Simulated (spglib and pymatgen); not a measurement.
A powder of Nd3MnBi5 is hexagonal.

Simulated powder pattern, Ag Kα, λ = 0.560885 Å (kinematic, ideal powder, no thermal factors, no anomalous dispersion; the 18 strongest lines at most, above 1 %, up to 2θ = 30°):

```csv
2θ (°),I/Imax (%)
9.88,11
10.16,22
10.60,13
11.30,89
11.52,75
11.92,100
16.61,35
17.49,21
17.64,12
18.02,27
18.32,17
19.84,13
20.26,11
21.69,11
22.05,16
23.00,23
26.12,12
28.90,12
```

### Question
What lattice and cell parameters give these lines?

### Answer
Centring P, a = 9.678 Å, b = 9.678 Å, c = 6.511 Å, α = 90.00°, β = 90.00°, γ = 120.00°. Lines: 9.88° (0002), 10.16° (2 1 -3 0), 10.60° (1 0 -1 2), 11.30° (2 1 -3 1), 11.52° (3 0 -3 0), 11.92° (1 1 -2 2), 16.61° (2 2 -4 2), 17.49° (3 2 -5 1), 17.64° (4 1 -5 0), 18.02° (2 1 -3 3), 18.32° (4 0 -4 2), 19.84° (0004), 20.26° (4 1 -5 2), 21.69° (5 0 -5 2), 22.05° (5 1 -6 1), 23.00° (3 0 -3 4), 26.12° (5 2 -7 2), 28.90° (5 3 -8 2)+(7 0 -7 2). The structure behind the pattern has space group P6₃/mcm (No. 193); the lines alone need not fix it.

Coordinates from mp-569606 of the Materials Project (computed, not measured). Worked out with spglib and pymatgen to 0.01 Å.
